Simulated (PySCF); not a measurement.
Gas-phase reaction: GeH₂F₂ + 3 H → GeH₃ + 2 HF

Method: PySCF energies (xtb for GFN2) plus ideal-gas RRHO corrections (1 bar). † marks an energy on the PBE0/def2-TZVP geometry and frequencies; other levels use their own. CCSD(T) freezes the core. 6-31G* has spherical d functions here. Open shells (unrestricted): H (multiplicity 2), GeH₃ (multiplicity 2); the rest are closed-shell singlets. GFN2 has no spin-polarisation term. B3LYP is the form with VWN-RPA correlation. Ge: all electrons, no relativistic terms. GeH₂F₂, GeH₃: computed as isolated molecules; such fragments, hydroxides, amides, oligomers or adducts are transient or little studied in the gas. CCSD(T) isn't extrapolated to the basis-set limit; its ΔH°(298 K) is -374.1 kJ in def2-SVP and -407.6 kJ in def2-TZVPP. The harmonic model lacks anharmonicity and excited electronic states, which grow with temperature; levels with a mode under 35 cm⁻¹ are left out.

| level | ΔE electronic, kJ | ΔH°(298 K), kJ | ΔS°(298 K), J/K | ΔG°(600 K), kJ |
|---|---|---|---|---|
| B3LYP/6-31G* | -383 | -341 | -44 | -311 |
| BLYP/def2-TZVP† | -443 | -398 | -44 | -368 |
| CCSD(T)/def2-TZVPP† | -452 | -408 | -44 | -378 |
| GFN2-xTB | -420 | -380 | -52 | -345 |
| HF/6-31G* | -273 | -227 | -43 | -198 |
| HF/def2-TZVP† | -313 | -268 | -44 | -239 |
| M06-2X/def2-TZVP† | -414 | -369 | -44 | -339 |
| PBE/def2-SVP | -385 | -342 | -45 | -312 |
| PBE0/def2-QZVP† | -443 | -398 | -44 | -368 |
| PBE0/def2-TZVP | -430 | -385 | -44 | -355 |
| ωB97M-V/def2-TZVP† | -436 | -391 | -44 | -361 |
ΔH° is lowest at CCSD(T)/def2-TZVPP† and highest at HF/6-31G*. No reference value is set beside these.
